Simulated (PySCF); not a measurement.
Gas-phase reaction: (CH3)2SiH2 + 3 vinylsilane ⇌ 2 Si2H5 + 2 C4H8 (isobutene)

Energies from PySCF (xtb for GFN2), thermal terms from the rigid-rotor harmonic-oscillator model, ideal gas at 1 bar. † marks an energy on the PBE0/def2-TZVP geometry and frequencies; other levels use their own. CCSD(T) freezes the core. 6-31G* has spherical d functions here. Open shells (unrestricted): Si2H5 (multiplicity 2); the rest are closed-shell singlets. GFN2 has no spin-polarisation term. B3LYP is the form with VWN-RPA correlation. Si2H5: computed as isolated molecules; such fragments, hydroxides, amides, oligomers or adducts are transient or little studied in the gas. CCSD(T) isn't extrapolated to the basis-set limit. The harmonic model lacks anharmonicity and excited electronic states, which grow with temperature; levels with a mode under 35 cm⁻¹ are left out. Internal rotation in (CH3)2SiH2, vinylsilane, Si2H5, C4H8 (isobutene) is treated as a harmonic vibration of one conformer, which makes the entropy rough.

```csv
level,"ΔE electronic, kJ","ΔH°(298 K), kJ","ΔS°(298 K), J/K","ΔG°(2000 K), kJ"
B3LYP/6-31G*,169,180,8,173
CCSD(T)/def2-SVP†,170,181,7,175
GFN2-xTB,88,103,3,114
M06-2X/def2-TZVP†,207,219,7,212
PBE/def2-TZVP†,165,176,7,169
PBE0/def2-TZVP,164,175,7,169
LDA/def2-TZVP†,157,168,7,162
```
ΔH° is lowest at GFN2-xTB and highest at M06-2X/def2-TZVP†. No reference value is set beside these.
